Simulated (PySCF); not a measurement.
Isomers of C2H6N2O. Isolated molecules, 0 K electronic values unless said otherwise. One relaxed conformer stands for each flexible species; it need not be the lowest. Strings in code marks are SMILES.

The HOMO from two functionals at the same geometries (r2SCAN-D4/def2-TZVP), both in PySCF: PBE-D3(BJ)/def2-TZVP and r2SCAN-D4/def2-TZVP. 

```csv
species,PBE-D3(BJ)/def2-TZVP (eV),r2SCAN-D4/def2-TZVP (eV)
`N(/[H])=C(/N)OC`,-5.71,-5.98
`O/C(=N/C)N`,-5.45,-5.68
`C(NC=O)N`,-5.67,-5.99
`O/C=N/CN`,-5.69,-5.99
"`[H]/N=C(\N)CO` (N–C–C–O torsion -159°, C–C–O–H torsion 72°)",-5.67,-5.93
"`[H]/N=C(\O)NC` (C–N–C–O torsion -171°, N–C–O–H torsion -2°)",-5.41,-5.66
```

Over these rows, drawn at random from the members with no instability flagged (it was tested for open shells, ions and some series alone), PBE minus r2SCAN-D4: mean +0.27 eV, from +0.23 eV to +0.32 eV.
